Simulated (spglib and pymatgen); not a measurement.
Space group Pm-3n (No. 223); a = b = c = 5.172 Å, α = β = γ = 90.00°

| atom | site | symmetry | x | y | z |
|---|---|---|---|---|---|
| Nb | 6c | -4m.2 | 0.0000 | 0.5000 | 0.2500 |
| Ir | 2a | m-3. | 0.0000 | 0.0000 | 0.0000 |

In the conventional cell, repeated periodically, the Nb atom at (0.0000, 0.5000, 0.2500) of the first cell is removed; no atom relaxes.

Question: Which space group has the crystal after this change?

Answer: Tetragonal, point group -42m (order 8, from 48), Pearson symbol tP7. Sites in one of the equivalent settings:

Space group P-4m2 (No. 115); a = b = c = 5.172 Å, α = β = γ = 90.00°

```tsv
atom	site	symmetry	x	y	z
Nb	4j	.m.	0.2500	0.0000	0.2500
Nb	1c	-4m2	0.5000	0.5000	0.5000
Ir	2g	2mm.	0.0000	0.5000	0.2500
```

The structure is the DFT-relaxed one (GGA, GGA+U or r2SCAN) of Materials Project entry mp-1458. Worked out with spglib and pymatgen to 0.01 Å.
